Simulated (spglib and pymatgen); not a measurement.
# Sr$_{2}$Ti(SiO$_{4}$)$_{2}$ in P4bm

Space group P4bm (No. 100); a = 8.4882 Å, b = 8.4882 Å, c = 5.1087 Å, α = 90.00°, β = 90.00°, γ = 90.00°

```json
[
 {"atom": "Sr", "site": "4c", "symmetry": "..m", "x": "0.3266", "y": "0.1734", "z": "0.9979"},
 {"atom": "Ti", "site": "2a", "symmetry": "4..", "x": "0.0000", "y": "0.0000", "z": "0.5544"},
 {"atom": "Si", "site": "4c", "symmetry": "..m", "x": "0.1294", "y": "0.3706", "z": "0.5306"},
 {"atom": "O", "site": "2b", "symmetry": "2.mm", "x": "0.0000", "y": "0.5000", "z": "0.6565"},
 {"atom": "O", "site": "4c", "symmetry": "..m", "x": "0.1282", "y": "0.3718", "z": "0.2165"},
 {"atom": "O", "site": "8d", "symmetry": "1", "x": "0.0806", "y": "0.2053", "z": "0.6737"},
 {"atom": "O", "site": "2a", "symmetry": "4..", "x": "0.0000", "y": "0.0000", "z": "0.2202"}
]
```

Task: List all atoms of the conventional cell.

Result: 26 atoms, in fractional coordinates:

```csv
atom,x,y,z
Sr,0.1734,0.6734,0.9979
Sr,0.3266,0.1734,0.9979
Sr,0.6734,0.8266,0.9979
Sr,0.8266,0.3266,0.9979
Ti,0.0000,0.0000,0.5544
Ti,0.5000,0.5000,0.5544
Si,0.1294,0.3706,0.5306
Si,0.3706,0.8706,0.5306
Si,0.6294,0.1294,0.5306
Si,0.8706,0.6294,0.5306
O,0.0000,0.5000,0.6565
O,0.5000,0.0000,0.6565
O,0.1282,0.3718,0.2165
O,0.3718,0.8718,0.2165
O,0.6282,0.1282,0.2165
O,0.8718,0.6282,0.2165
O,0.0806,0.2053,0.6737
O,0.2053,0.9194,0.6737
O,0.2947,0.4194,0.6737
O,0.4194,0.7053,0.6737
O,0.5806,0.2947,0.6737
O,0.7053,0.5806,0.6737
O,0.7947,0.0806,0.6737
O,0.9194,0.7947,0.6737
O,0.0000,0.0000,0.2202
O,0.5000,0.5000,0.2202
```

Structure: Materials Project mp-1192641, relaxed with DFT. By spglib and pymatgen, symprec 0.01 Å.
